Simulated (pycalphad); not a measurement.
Effect of Ti content in Ta-Ti

Source of the numbers: pycalphad with the COST 507 light-alloy database (1999); pressure 1 atm. These are 1990s assessments: newer ones move some temperatures and phases. Phase fractions are per mole of atoms. Kinetics are ignored, which matters at the lower temperatures.

| alloy | liquidus (K) | first solid | solidus (K) | phases at 1250 K |
|---|---|---|---|---|
| Ta-0.99Ti (at.%) | 3275 | bcc | 3251 | bcc 1.00 |
| Ta-1.98Ti (at.%) | (withheld) | bcc | (withheld) | bcc 1.00 |
| Ta-3.97Ti (at.%) | 3228 | bcc | 3144 | bcc 1.00 |
| Ta-7.94Ti (at.%) | 3165 | bcc | 3024 | bcc 1.00 |
| Ta-11.91Ti (at.%) | 3101 | bcc | 2920 | bcc 1.00 |

### Question
Complete the blanks.

### Answer

- Ta-1.98Ti (at.%), liquidus (K): 3259
- Ta-1.98Ti (at.%), solidus (K): 3213
